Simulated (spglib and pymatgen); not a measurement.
Given:

```
CELL_PARAMETERS angstrom
      5.98091     0.00000     0.00000
      0.00000     6.10743     0.00000
     -5.85342     0.00000     8.51566
ATOMIC_POSITIONS crystal
  Sr 0.23259 0.45710 0.74934
  Sr 0.76741 0.54290 0.25066
  Sr 0.76741 0.95710 0.75066
  Sr 0.23259 0.04290 0.24934
  La 0.50000 0.50000 0.50000
  La 0.50000 0.00000 0.00000
  Sb 0.00000 0.00000 0.50000
  Sb 0.00000 0.50000 0.00000
  O  0.78641 0.19748 0.55088
  O  0.21359 0.80252 0.44912
  O  0.21359 0.69748 0.94912
  O  0.78641 0.30252 0.05088
  O  0.12817 0.23430 0.93862
  O  0.87183 0.76570 0.06138
  O  0.87183 0.73430 0.56138
  O  0.12817 0.26570 0.43862
  O  0.32848 0.03924 0.72581
  O  0.67152 0.96076 0.27419
  O  0.67152 0.53924 0.77419
  O  0.32848 0.46076 0.22581
```

Find the space group, the conventional cell and the occupied Wyckoff positions.

Monoclinic, point group 2/m, Pearson symbol mP20; the primitive cell holds 20 atoms. Sites, in one of the equivalent choices of origin:

Space group P2₁/c (No. 14); a = 5.9809 Å, b = 6.1074 Å, c = 10.3334 Å, α = γ = 90.00°, β = 124.50°

```
atom  site  symmetry       x       y       z
----  ----  --------  ------  ------  ------
Sr      4e         1  0.2326  0.0429  0.2493
La      2b        -1  0.5000  0.5000  0.5000
Sb      2c        -1  0.0000  0.0000  0.5000
O       4e         1  0.7864  0.3025  0.0509
O       4e         1  0.1282  0.2657  0.4386
O       4e         1  0.3285  0.4608  0.2258
```

Structure: Materials Project mp-1189102, relaxed with DFT. Analysis: spglib and pymatgen, 0.01 Å.
